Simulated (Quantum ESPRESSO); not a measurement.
Output of a Quantum ESPRESSO run (abridged):

```
     file Nb.pbe-spn-rrkjus_psl.1.0.0.UPF: wavefunction(s)  4S 4P renormalized
     Message from routine setup:
     using ibrav=0 with symmetry is DISCOURAGED, use correct ibrav instead
     G-vector sticks info
     --------------------
     sticks:   dense  smooth     PW     G-vecs:    dense   smooth      PW
     Sum         731     483    181                12527     6819    1553

     bravais-lattice index     =            0
     lattice parameter (alat)  =       5.4276  a.u.
     unit-cell volume          =     123.0854 (a.u.)^3
     number of atoms/cell      =            1
     number of atomic types    =            1
     number of electrons       =        13.00
     number of Kohn-Sham states=           11
     kinetic-energy cutoff     =      55.0000  Ry
     charge density cutoff     =     330.0000  Ry
     scf convergence threshold =      1.0E-09
     mixing beta               =       0.3000
     number of iterations used =            8  plain     mixing
     Exchange-correlation= PBE
                           (   1   4   3   4   0   0   0)

     crystal axes: (cart. coord. in units of alat)
               a(1) = (  -0.577350   0.577350   0.577350 )
               a(2) = (   0.577350  -0.577350   0.577350 )
               a(3) = (   0.577350   0.577350  -0.577350 )

     reciprocal axes: (cart. coord. in units 2 pi/alat)
               b(1) = (  0.000000  0.866025  0.866025 )
               b(2) = (  0.866025  0.000000  0.866025 )
               b(3) = (  0.866025  0.866025  0.000000 )

     ./Nb.pbe-spn-rrkjus_psl.1.0.0.UPF
     Pseudo is Ultrasoft + core correction, Zval = 13.0
     Using radial grid of 1227 points,  6 beta functions with:
     Q(r) pseudized with 0 coefficients

     atomic species   valence    mass     pseudopotential
     Nb               13.00    92.90640     Nb( 1.00)

     48 Sym. Ops., with inversion, found

   Cartesian axes

     site n.     atom                  positions (alat units)
         1        Nb     tau(   1) = (   0.0000000   0.0000000   0.0000000  )

     number of k points=   104  Fermi-Dirac smearing, width (Ry)=  0.0073

     Number of k-points >= 100: set verbosity='high' to print them.

     Dense  grid:    12527 G-vectors     FFT dimensions: (  32,  32,  32)

     Smooth grid:     6819 G-vectors     FFT dimensions: (  25,  25,  25)

     Initial potential from superposition of free atoms

     starting charge      12.9987, renormalised to      13.0000

     Self-consistent Calculation

     iteration #  1     ecut=    55.00 Ry     beta= 0.30
     Davidson diagonalization with overlap
     ethr =  1.00E-02,  avg # of iterations =  3.1

     Threshold (ethr) on eigenvalues was too large:
     Diagonalizing with lowered threshold

     Davidson diagonalization with overlap
     ethr =  1.55E-04,  avg # of iterations =  2.6

     total energy              =    -118.03397543 Ry
     estimated scf accuracy    <       0.02313962 Ry

     iteration #  2     ecut=    55.00 Ry     beta= 0.30
     Davidson diagonalization with overlap
     ethr =  1.78E-04,  avg # of iterations =  1.0

     total energy              =    -118.03229523 Ry
     estimated scf accuracy    <       0.00571938 Ry

     iteration #  3     ecut=    55.00 Ry     beta= 0.30
     Davidson diagonalization with overlap
     ethr =  4.40E-05,  avg # of iterations =  2.3

     total energy              =    -118.03346467 Ry
     estimated scf accuracy    <       0.00024876 Ry

   [... 5 blocks of this kind left out ...]

     iteration #  9     ecut=    55.00 Ry     beta= 0.30
     Davidson diagonalization with overlap
     ethr =  7.83E-11,  avg # of iterations =  2.0

     total energy              =    -118.03347545 Ry
     estimated scf accuracy    <          1.1E-09 Ry

     iteration # 10     ecut=    55.00 Ry     beta= 0.30
     Davidson diagonalization with overlap
     ethr =  8.78E-12,  avg # of iterations =  2.0

     End of self-consistent calculation

     Number of k-points >= 100: set verbosity='high' to print the bands.

     the Fermi energy is    17.7314 ev

!    total energy              =    -118.03347546 Ry
     estimated scf accuracy    <          1.6E-10 Ry
     smearing contrib. (-TS)   =      -0.00377404 Ry
     internal energy E=F+TS    =    -118.02970142 Ry

     The total energy is F=E-TS. E is the sum of the following terms:
     one-electron contribution =     -16.42930564 Ry
     hartree contribution      =      15.08949848 Ry
     xc contribution           =     -18.55628982 Ry
     ewald contribution        =     -98.13360445 Ry

     convergence has been achieved in  10 iterations

     Forces acting on atoms (cartesian axes, Ry/au):

     atom    1 type  1   force =     0.00000000    0.00000000    0.00000000

     Total force =     0.000000     Total SCF correction =     0.000000

          total   stress  (Ry/bohr**3)                   (kbar)     P=      -14.40
  -0.00009786  -0.00000000  -0.00000000          -14.40       -0.00       -0.00
  -0.00000000  -0.00009786  -0.00000000           -0.00      -14.40       -0.00
  -0.00000000  -0.00000000  -0.00009786           -0.00       -0.00      -14.40

   JOB DONE.
```

Task: What input produced this log?

Result: Other spellings and defaults could give the same log, and not every line can be read from it. The input that was run (DFT, PBE, plane waves, PSlibrary ultrasoft (PBE) pseudopotentials):

```fortran
&CONTROL
  calculation = 'scf',
  prefix = 'Nb',
  outdir = './tmp/',
  pseudo_dir = './',
  tprnfor = .true.,
  tstress = .true.,
/
&SYSTEM
  ibrav = 0,
  celldm(1) = 5.42762083,
  nat = 1,
  ntyp = 1,
  ecutwfc = 55,
  ecutrho = 330,
  occupations = 'smearing',
  smearing = 'fermi-dirac',
  degauss = 0.0073499,
/
&ELECTRONS
  conv_thr = 1.0d-9,
  mixing_beta = 0.3,
/
ATOMIC_SPECIES
Nb    92.9064  Nb.pbe-spn-rrkjus_psl.1.0.0.UPF
CELL_PARAMETERS {alat}
  -0.57735027     0.57735027     0.57735027
   0.57735027    -0.57735027     0.57735027
   0.57735027     0.57735027    -0.57735027
ATOMIC_POSITIONS {crystal}
Nb    0.00000000    0.00000000    0.00000000
K_POINTS {automatic}
14 14 14  0 0 0
```

The starting cell has typed, rounded lattice constants, without a prior relaxation at this level. Its lattice was rescaled by up to half a per cent. Spin polarisation is off.
